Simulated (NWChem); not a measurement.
System: C3H6Si; SMILES C#CC[SiH3]

Here is an NWChem input.

```
start job
memory heap 200 mb stack 900 mb global 1100 mb
geometry units angstroms noautosym nocenter noautoz
  C     -0.482685    -2.356070     0.000000
  C      0.168110    -1.337576     0.000000
  C      0.906432    -0.081274     0.000000
  Si    -0.264251     1.429044     0.000000
  H     -1.040793    -3.264070     0.000000
  H      1.561302    -0.015938     0.879670
  H      1.561302    -0.015938    -0.879670
  H      0.547142     2.678342     0.000000
  H     -1.122547     1.408170    -1.212000
  H     -1.122547     1.408170     1.212000
end
basis spherical
  * library 6-31g*
end
dft
  xc b3lyp
  iterations 150
end
cosmo
  do_cosmo_smd true
  solvent water
end
task dft energy
```

The geometry was optimised at B3LYP/6-31G* (spherical d). Solvent: water.

Level: B3LYP/6-31G* with SMD (1 M gas to 1 M solution), gas-phase geometry. Reactions with the solvent are ignored.

What results follow from this input? (B3LYP/6-31G* (spherical d), SMD on the gas-phase geometry.) Quantities: solvation free energy (kcal/mol); cavity-dispersion-structure term (kcal/mol); dipole in solution (D).


```
Quantity                                     Value
-------------------------------------------  -----
solvation free energy (kcal/mol)               0.6
cavity-dispersion-structure term (kcal/mol)    4.7
dipole in solution (D)                        1.03
```
